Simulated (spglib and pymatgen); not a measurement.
Space group R-3m, hexagonal axes (No. 166); a = 4.4943 Å, b = 4.4943 Å, c = 22.4923 Å, α = 90.00°, β = 90.00°, γ = 120.00°

| atom | site | symmetry | x | y | z |
|---|---|---|---|---|---|
| Na | 3a | -3m | 0.0000 | 0.0000 | 0.0000 |
| Sm | 3b | -3m | 0.0000 | 0.0000 | 0.5000 |
| Te | 6c | 3m | 0.0000 | 0.0000 | 0.2461 |

All Te atoms are moved by 0.15 Å along [110], the rest is kept.

### Question
What space group results, and how do the sites split?

### Answer
Monoclinic, point group 2 (order 2, from 12), Pearson symbol mS8. (No energy is implied.) Sites in one of the equivalent settings:

Space group C2 (No. 5); a = 7.784 Å, b = 4.494 Å, c = 7.934 Å, α = 90.00°, β = 109.09°, γ = 90.00°

```csv
atom,site,symmetry,x,y,z
Na,2a,2,0.0000,0.0000,0.0000
Sm,2b,2,0.0000,0.5000,0.5000
Te,4c,1,0.2461,0.0334,0.7382
```

The structure is the DFT-relaxed one (GGA, GGA+U or r2SCAN) of Materials Project entry mp-999447. By spglib and pymatgen, symprec 0.01 Å.
